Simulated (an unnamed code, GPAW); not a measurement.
An unnamed-code input for a self-consistent single point of InAs (P1, 2 atoms in the cell) (DFT, PBE, plane waves, PAW files):

Input for the unnamed code:
```yaml
# InAs
crystal:
  lattice:
    - [0.000000, 2.992489, 2.992489]
    - [2.992489, 0.000000, 2.992489]
    - [2.992489, 2.992489, 0.000000]
  atoms:
    - { symbol: In, position: [0.751879, 0.755503, 0.747999] }
    - { symbol: As, position: [-0.001879, -0.005503, 0.002001] }
kpoints:
  mp_grid: { grid: [6, 6, 6] }
hamiltonian:
  xc: pbe
  pseudopotentials: { paw: { folder: ./paw }, kind: paw }
scf:
  occupations: { method: gaussian, width: 0.1 }
output:
  forces: true
  eigenvalues: true
  stress: true
```

Task: Translate this input to GPAW.

Result: This is the input that was run; spellings and numerical settings could be chosen otherwise.

```python
from ase import Atoms
from ase.units import GPa
from gpaw import GPAW

atoms = Atoms(['In', 'As'],
              cell=[[0.000000, 2.992489, 2.992489],
                    [2.992489, 0.000000, 2.992489],
                    [2.992489, 2.992489, 0.000000]],
              scaled_positions=[[0.751879, 0.755503, 0.747999],
                                [-0.001879, -0.005503, 0.002001]],
              pbc=True)

calc = GPAW(mode={'name': 'pw', 'ecut': 550},
            xc='PBE',
            kpts={'size': (6, 6, 6), 'gamma': True},
            occupations={'name': 'methfessel-paxton', 'width': 0.1, 'order': 0},
            nbands=-6,
            convergence={'density': 1e-05},
            symmetry={'symmorphic': False, 'tolerance': 0.0005},
            maxiter=100,
            txt='-')

atoms.calc = calc

energy = atoms.get_potential_energy()
print('Energy (eV):', round(energy, 6))
forces = atoms.get_forces()
print('Forces (eV/Ang):')
print(forces.round(5))
stress = atoms.get_stress()
print('Stress (GPa, Voigt):', (stress / GPa).round(4))
```

Basis, cutoffs, solver keys and any potentials are the target program's own. This input uses DFT PBE, plane waves, GPAW PAW datasets PBE (gpaw-data 1.0.1).

The starting cell comes from a database of computed structures (which also holds hypothetical and non-ambient phases and stackings), without a prior relaxation at this level. Its atoms were displaced at random from the sites of space group no. 216. For this run, on top of that: lattice scaled by 0.98.
